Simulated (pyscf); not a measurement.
Single points on ωB97X-D3(BJ)/def2-SVP structures (PySCF, gas phase). Correlated levels are frozen-core, on RHF or UHF. ΔMP2 is the change of the MP2 total energy from the triple- to the quadruple-zeta basis.

Task: Estimate by transition-state theory (the high-pressure limit) the rate constant of :HSi–Cl [singlet] + water (H₂O) → HO–SiH₂–Cl (singlet surface; H–O broken, O–Si, H–Si formed) at 900 K, with CCSD(T)/def2-TZVPP + ΔMP2(QZVPP) energies (ideal gas, 1 atm, RRHO with modes under 100 cm⁻¹ raised to 100, one conformer, R ln 2 for rigid chiral ones; no tunnelling).

Result: The electronic barrier is 12.6 kcal/mol and the thermal terms add +29.3, so ΔG‡ = 41.9 kcal/mol. With k_BT/h = 1.88e+13 s⁻¹ and RT = 1.788 kcal/mol, and a volume of 1.23e-19 cm³ per molecule at 1 atm, k = 1.6e-16 cm³ molecule⁻¹ s⁻¹. The product is born with the 83 kcal/mol of the reverse barrier and needs collisions to keep. Wigner's tunnelling factor for 1601i cm⁻¹ would be 1.27. A shift of 1 kcal/mol in the barrier changes k by a factor 1.7. On the reactant side the descent ends in an adduct with a O–Si contact, 18.2 kcal/mol under the separated species and 27.6 kcal/mol under the saddle at ωB97X-D3(BJ)/def2-TZVP. What is counted as formed (O–Si) is already present as a longer contact in the reactant adduct; forming that adduct is a step of its own. At ωB97X-D3(BJ) the barrier from the zero used here is 9.4 kcal/mol. The same reactants have a lower exit, to HO–SiH: [singlet] + HCl (barrier +2.8 kcal/mol at ωB97M-D3(BJ), against +11.4 kcal/mol here). This is the saddle that the search found; another between the same sides may lie lower. The CCSD(T) − MP2 part came from the unnamed code, without density fitting, on the same reference.
